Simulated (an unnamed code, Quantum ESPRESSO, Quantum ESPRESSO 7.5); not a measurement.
**Sc2NOF MXene, 1 layer in an electric field**

How does Sc2NOF MXene, 1 layer respond to a gate-like field without added charge?

Method: plane-wave DFT, PBE, GBRV ultrasoft pseudopotentials (geometry and cross-check by the unnamed code with PAW datasets; geometry under PBE), in Quantum ESPRESSO 7.5.

### Step 1. Set-up

The cell holds 5 atoms: 1 F, 2 Sc, 1 N and 1 O. Its edges and angles: a = 3.155 Å, b = 3.155 Å, c = 21.751 Å, α = 90.0°, β = 90.0°, γ = 120.0°. It derives from Sc2NOF. Vacuum lies along c.

### Step 2. Geometry from the unnamed code

The geometry comes first, from a plane-wave PAW code, so that the later runs on this slab share one structure.

File input.yaml:

```yaml
crystal:
  lattice:
    - [3.15458, 0.0, 0.0]
    - [-1.57729, 2.7319464183, 0.0]
    - [0.0, 0.0, 21.7509642334]
  atoms:
    - { symbol: F, position: [0.3333333333, 0.6666666667, 0.3907872731] }
    - { symbol: Sc, position: [0.6666666667, 0.3333333333, 0.4388498147] }
    - { symbol: "N", position: [0.0, 0.0, 0.4960754719] }
    - { symbol: Sc, position: [0.3333333333, 0.6666666667, 0.5533011291] }
    - { symbol: O, position: [0.6666666667, 0.3333333333, 0.6092127269] }
kpoints:
  mp_grid: { grid: [12, 12, 1] }
hamiltonian:
  xc: pbe
scf:
  occupations: { method: fermi_dirac, width: 0.05 }
  convergence: { dr2_threshold: 1.0e-08 }
efield:
  axis: 3
  dipole_correction: true
  ramp_position: 0.97
  ramp_width: 0.04
relax:
  f_tol: 0.01
  cell: { fix: [c, alpha, beta] }
output:
  write_potential: true
  write_density: true
  volumetric_format: npy
```

Command:

```sh
$ dft run input.yaml --threads 4 --pin off --max-ram 8192MiB --backend cpu --events-out ev --progress --plain --runs-dir out
```

Numbers of over 12 decimals in the logs are rounded to 6 here.

What it wrote:

```text
Warning: relax.cell: scf.convergence.dr2_threshold = 1e-8 eV is looser than the 5e-10 eV advised for a relaxation that steers and ends on the stress (1e-10 eV for each atom of the cell: 5). What an SCF threshold leaves in a stress goes as its square root, and in the free energy as the threshold itself, and one threshold admits the most on a small cell: [figures from the program's tests cut] Set scf.convergence.dr2_threshold to 5e-10 eV or tighter. The threshold is an SCF's pass mark: one that does not reach it within its budget of iterations ends unconverged, or closes short of it on a stop that the run arms, and scf.convergence.dr2_threshold's page says what that costs each kind of run
Engine: dft, aarch64-unknown-linux-gnu
Pseudopotentials: kind: paw
Pseudopotential: F, paw, valence charge 7, recommended cutoff 420 eV (normal), F.paw
Pseudopotential: Sc, paw, valence charge 11, recommended cutoff 420 eV (normal), Sc.paw
Pseudopotential: N, paw, valence charge 5, recommended cutoff 420 eV (normal), N.paw
Pseudopotential: O, paw, valence charge 6, recommended cutoff 420 eV (normal), O.paw
Functional definition: PBE
  parameter kappa = 0.804
  parameter beta = 0.066725
  exchange = pbe_x(kappa = kappa, mu = beta*pi^2/3)
  correlation = pbe_c(beta = beta)
Crystal: 5 atoms, lattice volume = 187.453 Å³
Basis set: ecut = 420 eV, 3613 PW (Γ), exchange–correlation on 48×48×300 points (8 copies of the dense FFT grid, shifted against one another)
Bands: 25, of which v1, the nominal top of the filled ones, is band 20 counted from 1 (19 counted from 0)
Symmetry: 6 space group operations
Space group: P3m1 (ITA 156), of the structure as read, at distance tolerance 5.7e-5 Å
k-points: 19 of 144 (time reversal used)
Non-local potential: F, projectors of the file, l = 0: 2, l = 1: 2, l = 2: 1
Non-local potential: Sc, projectors of the file, l = 0: 3, l = 1: 2, l = 2: 3, l = 3: 1
Non-local potential: N, projectors of the file, l = 0: 2, l = 1: 2, l = 2: 1
Non-local potential: O, projectors of the file, l = 0: 2, l = 1: 2, l = 2: 1
PAW form: soft (Blöchl's): semilocal exchange-correlation on the pseudo side does not see the compensation charge
PAW one-centre angular grid: F, 110 points (default); XC on 64 Gauss nodes
PAW one-centre angular grid: Sc, 590 points (default); XC on 64 Gauss nodes
PAW one-centre angular grid: N, 110 points (default); XC on 64 Gauss nodes
PAW one-centre angular grid: O, 110 points (default); XC on 64 Gauss nodes
Initial density: superposition of atomic densities (neutral atoms: chi_scale 0, normalization atom), corrected by the library's trained network
Initial wavefunctions: pseudopotential atomic-orbital guess
Functional: x = pbe(κ = 0.804, μ = 0.219515), c = pbe(β = 0.066725)
SCF iter   1: F=—  HF=-6038.759811 eV  |F-HF|=—  |Δ(HF+E_count)|=         —  Δρ=6.41e-3  dr2=3.47e-1  ethr=1.77e-3  p=-0.289 e·Å  D=-2.79e-1 V/Å  ΔV_dip=6.07 eV  dr2_dipole=7.73e-2  V_vac-E_F(+/−)=9.16/3.09 eV  ⟨swp⟩=6.7  Hψ=2453  notcnv=0
efield: sawtooth ramp at fractional position 0.9700 (set: `efield.ramp_position`, or a place that a band, a saddle search or an elastic batch's reference lends), width 0.0400; the density the first Hamiltonian is built on has a dipole p = -0.289 e·Å; the dipole correction subtracts the counter field D = -2.79e-1 V/Å, which shifts the + side's vacuum level by +6.07 eV against the − side's; the planar-averaged density in the ramp window peaks in size at 1.4e-5 e/Å³
preconditioner: auto → none  [insulator: Δε(μ)=0.957 eV  Ē_g=8.847 eV  σ=0.050 eV  W_gap=1.00  n_scr=14 (ndim 8)  ℏωp=12.7 eV  f_vac=0.668  D(μ)=0.00/eV (n_scr^D=0)  ε∞_Penn≈3.1]
SCF iter   2: F=—  HF=-6042.616340 eV  |F-HF|=—  |Δ(HF+E_count)|=    3.86e0  Δρ=1.64e-1  dr2=3.37e2  ethr=8.67e-4  p=-0.489 e·Å  D=-4.72e-1 V/Å  ΔV_dip=10.27 eV  dr2_dipole=9.00e1  V_vac-E_F(+/−)=10.31/0.04 eV  ⟨swp⟩=3.6  Hψ=1073  notcnv=0  defer=6  recentre
preconditioner: auto → LDOS  [metal: Δε(μ)=0.080 eV  Ē_g=8.126 eV  σ=0.050 eV  W_gap=0.37  n_scr=14 (ndim 8)  ℏωp=12.7 eV  f_vac=0.669  D(μ)=5.23/eV (n_scr^D=14)  β→1.0]
SCF iter   3: F=—  HF=-6038.753953 eV  |F-HF|=—  |Δ(HF+E_count)|=    3.86e0  Δρ=5.72e-3  dr2=2.99e-1  ethr=8.67e-4  p=-0.289 e·Å  D=-2.79e-1 V/Å  ΔV_dip=6.06 eV  dr2_dipole=7.00e-2  V_vac-E_F(+/−)=9.14/3.08 eV  ⟨swp⟩=2.8  Hψ=987  notcnv=0
SCF iter   4: F=—  HF=-6038.742860 eV  |F-HF|=—  |Δ(HF+E_count)|=   1.11e-2  Δρ=5.26e-3  dr2=2.14e-1  ethr=7.48e-4  p=-0.297 e·Å  D=-2.86e-1 V/Å  ΔV_dip=6.23 eV  dr2_dipole=4.63e-2  V_vac-E_F(+/−)=9.17/2.94 eV  ⟨swp⟩=1.4  Hψ=637  notcnv=0
SCF iter   5: F=—  HF=-6038.728252 eV  |F-HF|=—  |Δ(HF+E_count)|=   1.46e-2  Δρ=3.60e-3  dr2=1.04e-1  ethr=5.35e-4  p=-0.303 e·Å  D=-2.92e-1 V/Å  ΔV_dip=6.36 eV  dr2_dipole=2.34e-2  V_vac-E_F(+/−)=9.16/2.80 eV  ⟨swp⟩=2.1  Hψ=574  notcnv=0
SCF iter   6: F=—  HF=-6038.716635 eV  |F-HF|=—  |Δ(HF+E_count)|=   1.16e-2  Δρ=2.29e-3  dr2=1.31e-2  ethr=2.59e-4  p=-0.316 e·Å  D=-3.05e-1 V/Å  ΔV_dip=6.64 eV  dr2_dipole=1.27e-3  V_vac-E_F(+/−)=9.19/2.55 eV  ⟨swp⟩=2.6  Hψ=744  notcnv=0  defer=2
SCF iter   7: F=—  HF=-6038.763652 eV  |F-HF|=—  |Δ(HF+E_count)|=   4.70e-2  Δρ=8.93e-3  dr2=9.65e-1  ethr=3.29e-5  p=-0.363 e·Å  D=-3.50e-1 V/Å  ΔV_dip=7.62 eV  dr2_dipole=2.38e-1  V_vac-E_F(+/−)=9.21/1.60 eV  ⟨swp⟩=3.8  Hψ=1307  notcnv=0  defer=1  recentre
SCF iter   8: F=—  HF=-6038.720859 eV  |F-HF|=—  |Δ(HF+E_count)|=   4.28e-2  Δρ=2.87e-3  dr2=1.03e-1  ethr=3.29e-5  p=-0.339 e·Å  D=-3.27e-1 V/Å  ΔV_dip=7.12 eV  dr2_dipole=2.56e-2  V_vac-E_F(+/−)=9.11/1.99 eV  ⟨swp⟩=3.3  Hψ=882  notcnv=0  defer=1
SCF iter   9: F=—  HF=-6038.734013 eV  |F-HF|=—  |Δ(HF+E_count)|=   1.32e-2  Δρ=4.63e-3  dr2=2.93e-1  ethr=3.29e-5  p=-0.355 e·Å  D=-3.42e-1 V/Å  ΔV_dip=7.45 eV  dr2_dipole=7.60e-2  V_vac-E_F(+/−)=9.12/1.68 eV  ⟨swp⟩=2.9  Hψ=840  notcnv=0  recentre
SCF iter  10: F=—  HF=-6038.713560 eV  |F-HF|=—  |Δ(HF+E_count)|=   2.05e-2  Δρ=6.90e-4  dr2=3.99e-3  ethr=3.29e-5  p=-0.328 e·Å  D=-3.17e-1 V/Å  ΔV_dip=6.89 eV  dr2_dipole=9.67e-4  V_vac-E_F(+/−)=9.10/2.21 eV  ⟨swp⟩=3.8  Hψ=1070  notcnv=0
SCF iter  11: F=—  HF=-6038.713370 eV  |F-HF|=—  |Δ(HF+E_count)|=   1.90e-4  Δρ=1.87e-4  dr2=2.25e-4  ethr=9.97e-6  p=-0.325 e·Å  D=-3.13e-1 V/Å  ΔV_dip=6.81 eV  dr2_dipole=3.49e-5  V_vac-E_F(+/−)=9.07/2.25 eV  ⟨swp⟩=1.8  Hψ=706  notcnv=0
[...]
relax step   6: F+E_penalty+E_count = -6040.53445967 eV  Δ(F+E_penalty+E_count) = -3.019e-4 eV  max|allowed force component| = 1.569e-2 eV/Å  Δτ_max = 0.0031 Å  P = -0.031 GPa  Ω = 197.172 Å³  energy of the carried Pulay correction = -1.066e-2 eV  fix = [c, alpha, beta]  reactions: c -0.075 GPa  (7 SCF iters, accepted)
[...]
relax step   7: F+E_penalty+E_count = -6040.53447653 eV  Δ(F+E_penalty+E_count) = -1.687e-5 eV  max|allowed force component| = 2.640e-4 eV/Å  Δτ_max = 0.0007 Å  P = -0.024 GPa  Ω = 197.165 Å³  energy of the carried Pulay correction = -1.065e-2 eV  fix = [c, alpha, beta]  reactions: c -0.071 GPa  (5 SCF iters, accepted)
[...]
relax step   8: F+E_penalty+E_count = -6040.54944278 eV  Δ(F+E_penalty+E_count) = -1.497e-2 eV  max|allowed force component| = 1.276e-3 eV/Å  Δτ_max = 0.0000 Å  P = +0.104 GPa  Ω = 197.165 Å³  fix = [c, alpha, beta]  reactions: c +0.002 GPa  stress off target by 1.54e-1 GPa on what of the cell is left free  SCF on the basis re-selected at this cell (its energy is not comparable with the rows above)  (7 SCF iters)
[...]
relax step   9: F+E_penalty+E_count = -6040.54922197 eV  Δ(F+E_penalty+E_count) = +2.208e-4 eV  max|allowed force component| = 6.313e-3 eV/Å  Δτ_max = 0.0026 Å  P = +0.017 GPa  Ω = 197.594 Å³  energy of the carried Pulay correction = -4.574e-4 eV  fix = [c, alpha, beta]  reactions: c -0.005 GPa  (7 SCF iters, accepted)
iter 1 solved again at ethr=1.11e-6 eV; its pass at ethr=3.10e-3 eV (dr2=4.45e-4 eV) is discarded
SCF iter   1: F=—  HF=-6040.549692 eV  |F-HF|=—  |Δ(HF+E_count)|=         —  Δρ=1.62e-5  dr2=4.22e-8  ethr=1.11e-6  p=-0.045 e·Å  D=-4.13e-2 V/Å  ΔV_dip=0.90 eV  dr2_dipole=4.89e-12  V_vac-E_F(+/−)=5.68/4.78 eV  ⟨swp⟩=3.1  Hψ=3452  notcnv=0
efield: sawtooth ramp at fractional position 0.9700 (set: `efield.ramp_position`, or a place that a band, a saddle search or an elastic batch's reference lends), width 0.0400; the density the first Hamiltonian is built on has a dipole p = -0.045 e·Å; the dipole correction subtracts the counter field D = -4.13e-2 V/Å, which shifts the + side's vacuum level by +0.90 eV against the − side's; the planar-averaged density in the ramp window peaks in size at 1.6e-6 e/Å³
eigensolver tolerance schedule: the retry pair's looser diagonalisation over-reported the residual by 10538.94 of it (diagonalisation noise at an unbounded share of the residual, at the tolerance the schedule requests for it); recorded, not acted on — ethr = c·dr2/N_el stays at c = 1.0e-1
preconditioner: auto → none  [insulator: Δε(μ)=3.651 eV  Ē_g=17.487 eV  σ=0.050 eV  W_gap=1.00  n_scr=14 (ndim 8)  ℏωp=15.8 eV  f_vac=0.674  D(μ)=0.00/eV (n_scr^D=0)  ε∞_Penn≈1.8]
SCF iter   2: F=—  HF=-6040.549668 eV  |F-HF|=—  |Δ(HF+E_count)|=   2.32e-5  Δρ=9.60e-6  dr2=5.73e-8  ethr=1.06e-10  p=-0.045 e·Å  D=-4.13e-2 V/Å  ΔV_dip=0.90 eV  dr2_dipole=1.31e-9  V_vac-E_F(+/−)=5.68/4.78 eV  ⟨swp⟩=4.0  Hψ=1376  notcnv=0
SCF iter   3: F=—  HF=-6040.549685 eV  |F-HF|=—  |Δ(HF+E_count)|=   1.67e-5  Δρ=6.06e-6  dr2=6.50e-8  ethr=1.06e-10  p=-0.045 e·Å  D=-4.13e-2 V/Å  ΔV_dip=0.90 eV  dr2_dipole=6.55e-9  V_vac-E_F(+/−)=5.68/4.78 eV  ⟨swp⟩=2.6  Hψ=697  notcnv=0
SCF iter   4: F=-6040.549701 eV  HF=-6040.549698 eV  |F-HF|=2.93e-6  |Δ(HF+E_count)|=   1.31e-5  Δρ=1.97e-6  dr2=9.07e-9  ethr=2.50e-11  p=-0.045 e·Å  D=-4.13e-2 V/Å  ΔV_dip=0.90 eV  dr2_dipole=1.45e-9  V_vac-E_F(+/−)=5.68/4.78 eV  ⟨swp⟩=9.9  Hψ=3519  notcnv=0
SCF 10 converged in 4 iterations: F = -6040.549701 eV  dr2 = 9.07e-9
relax step  10: F+E_penalty+E_count = -6040.54970110 eV  Δ(F+E_penalty+E_count) = -4.791e-4 eV  max|allowed force component| = 6.337e-3 eV/Å  Δτ_max = 0.0000 Å  P = +0.018 GPa  Ω = 197.594 Å³  fix = [c, alpha, beta]  reactions: c -0.005 GPa  stress off target by 3.00e-2 GPa on what of the cell is left free  SCF on the basis re-selected at this cell (its energy is not comparable with the rows above)  (4 SCF iters)
basis re-selected at this cell: Δ(F+E_penalty+E_count) = -4.791e-4 eV, ΔP = +0.002 GPa vs the last step (what re-selecting the basis moved, of the pressure what is left beyond the Pulay correction that the steps carried, after the strain that the cell walked since its last selection, with what the two solves' SCF thresholds leave and, on support functions, any second-order correction that the steps lacked; it is no m [...]
WARN: The output density's exchange-correlation potential varies sharply where the density is thin. Do not read a vacuum level from v_tot or v_xc, or from such a field of the output density. On a cell that repeats whose density bears no net charge and no dipole along the vacuum's axis use v_es (v_loc + v_h of the components); under efield.dipole_correction with no amplitude use v_es + v_field, which holds any externa [...]
SCF converged after 4 iterations
Free energy (F): -6040.549701 eV
Harris-Foulkes:  -6040.549698 eV  (|F-HF|=2.93e-6)
Internal energy: -6040.549701 eV  (E = F + TS)
E sigma→0 (E₀):  -6040.549701 eV
Fermi energy:    -0.516510 eV
Dipole field:    D = -0.041357 V/Å  (p = -0.045161 e·Å, saw-weighted, corrected)
Work function:   Φ+ = 5.6787 eV   Φ− = 4.7791 eV
Levels:          The Fermi level and band energies are counted from a zero that moves with the ramp; work functions are not
--- Per-component energies (eV) ---
  E_band       = -732.739309
  E_kinetic    = 1039.603275
  E_local      = -33394.160578  (includes V_loc(G=0)·N_el)
  E_nonlocal   = 325.403654
  E_hartree    = 16091.090406
  E_xc         = -426.693741
  E_vxc        = -536.858103  (∫ρ·V_xc dr)
  E_paw        = -2394.381511  (= ΣΔE_a)
  E_vpaw       = -349.160687  (= ΣTr[D̂ρ^β])
  E_aug_tail   = 0.004632  (compensation charges beyond the density's cutoff)
  E_efield     = 0.000934  (sawtooth field / dipole correction)
  E_vefield    = 0.245576  (∫n·V_field dr)
  E_ewald      = 12718.583228
  E_smearing   = -0.000000  (= −TS)
  E_closure    = 0.000000  (closes the sum)
  Σ components = -6040.549701   (vs F -6040.549701, Δ=0.00e0)
--- Forces (eV/Å), atoms counted from 1 ---
  atom   1  F      0.00000000     0.00000000     0.00329844
  atom   2  Sc     0.00000000    -0.00000000     0.00273912
  atom   3  N      0.00000000     0.00000000    -0.00616101
  atom   4  Sc    -0.00000000    -0.00000000    -0.00619092
  atom   5  O      0.00000000     0.00000000     0.00634274
  max |Σ_I F_I| component: 2.84e-5 eV/Å
--- Stress (GPa, compression-positive) ---
        0.030005       0.000000       0.000000
        0.000000       0.030005       0.000000
        0.000000       0.000000      -0.005102
  P = ⅓ Tr σ = 0.0183 GPa (0.183 kbar)
--- Band table (eV; the first three rows and the last of 19) ---
  k-point 0: bands = [... 16 lower, -4.4110, -2.7608, -2.3452, -2.3452, 1.8773, 1.8773, 2.2291, 3.1663, ... 1 higher]
  k-point 1: bands = [... 16 lower, -4.3590, -2.7925, -2.4187, -2.3877, 1.7716, 1.9492, 2.3355, 2.9531, ... 1 higher]
  k-point 2: bands = [... 16 lower, -4.2166, -3.0554, -2.4909, -2.4099, 1.6057, 2.1484, 2.3214, 2.9236, ... 1 higher]
  k-point 18: bands = [... 16 lower, -4.1529, -3.4275, -3.1848, -2.4339, 2.0316, 2.1222, 2.3828, 3.1584, ... 1 higher]
--- Relaxed structure (8 steps of the walk, 8 accepted, 2 SCFs on fresh bases) ---
  F+E_penalty+E_count = -6040.54970110 eV   max|allowed force component| = 6.337e-3 eV/Å   (the final SCF, on the basis selected at the relaxed cell)
  cell:  # Å, volume = 197.5943 Å³
    - [3.238789, 0.0, 0]
    - [-1.619394, 2.804873, 0]
    - [0, 0, 21.7509642334]
  atoms:
    - { symbol: F, position: [0.333333, 0.666667, 0.389297] }
    - { symbol: Sc, position: [0.666667, 0.333333, 0.443650] }
    - { symbol: N, position: [-2.2845375358678805e-18, 0, 0.491599] }
    - { symbol: Sc, position: [0.333333, 0.666667, 0.565123] }
    - { symbol: O, position: [0.666667, 0.333333, 0.598558] }
```

Elapsed: 21 s, on 4 threads of Arm Neoverse V2, shared host; peak memory 0.53 GiB; 79 s of CPU time.

The steps of the relaxation:

| step | energy less that of the first step (eV) | largest force component (eV/Å) | pressure (GPa) | volume (Å³) |
| --- | --- | --- | --- | --- |
| 1 | 0.0000 | 6.9316 | 1.27 | 187.45 |
| 2 | -1.6618 | 1.7370 | 0.44 | 193.21 |
| 3 | -1.8126 | 0.2667 | 0.61 | 196.86 |
| 4 | -1.8191 | 0.1279 | -0.02 | 196.21 |
| 5 | -1.8209 | 0.0741 | -0.07 | 197.32 |
| 6 | -1.8212 | 0.0157 | -0.03 | 197.17 |
| 7 | -1.8212 | 0.0003 | -0.02 | 197.16 |
| 8* | -1.8362 | 0.0013 | 0.10 | 197.16 |
| 9 | -1.8360 | 0.0063 | 0.02 | 197.59 |
| 10* | -1.8364 | 0.0063 | 0.02 | 197.59 |

Relaxation steps marked * repeat the geometry before them on a plane-wave basis chosen anew for their cell, so energy and pressure can jump there.

| cell as run | before | after | change |
| --- | --- | --- | --- |
| a (Å) | 3.155 | 3.239 | +2.7 % |
| b (Å) | 3.155 | 3.239 | +2.7 % |

The atoms that moved most (Å, along periodic axes as changes of fractional coordinates times the final cell, across vacuum about the mean position):

| atom | dx | dy | dz | length |
| --- | --- | --- | --- | --- |
| Sc4 | 0.000 | 0.000 | 0.257 | 0.257 |
| O5 | 0.000 | 0.000 | -0.232 | 0.232 |
| Sc2 | 0.000 | 0.000 | 0.104 | 0.104 |
| N3 | 0.000 | 0.000 | -0.097 | 0.097 |
| F1 | 0.000 | 0.000 | -0.032 | 0.032 |

Final coordinates:

```xyz
5
Lattice="3.2388 0.0000 0.0000 -1.6194 2.8049 0.0000 0.0000 0.0000 21.7510" Properties=species:S:1:pos:R:3
F     0.0000    1.8699    8.4676
Sc    1.6194    0.9350    9.6498
N     0.0000    0.0000   10.6928
Sc    0.0000    1.8699   12.2920
O     1.6194    0.9350   13.0192
```

This step gave:

```
free energy                                                      : -6040.5497 eV
Fermi energy                                                     : -0.5165 eV
gap by band count                                                : 3.651 eV
symmetry operations                                              : 6
dipole along the normal                                          : -0.04516 e·Å
vacuum level at the upper face over a Fermi level inside the gap : 5.679 eV
vacuum level at the lower face over a Fermi level inside the gap : 4.779 eV
```

(Continued in part 2 of 7.)

[Logs are printed without paths, hosts, clocks, repeated set-up lines and the standing remarks that a program may print on its own settings, such as how far it seeks lower states.]

[Hosts, paths, dates, database ids (printed as entryN), source tags and the programs' standing remarks are cut or masked in the printed files.]

[Maps of the electrostatic potential energy from the unnamed code leave out the sawtooth potential of an applied field or a dipole correction, so their vacuum need not be flat; planar profiles and work functions include it.]
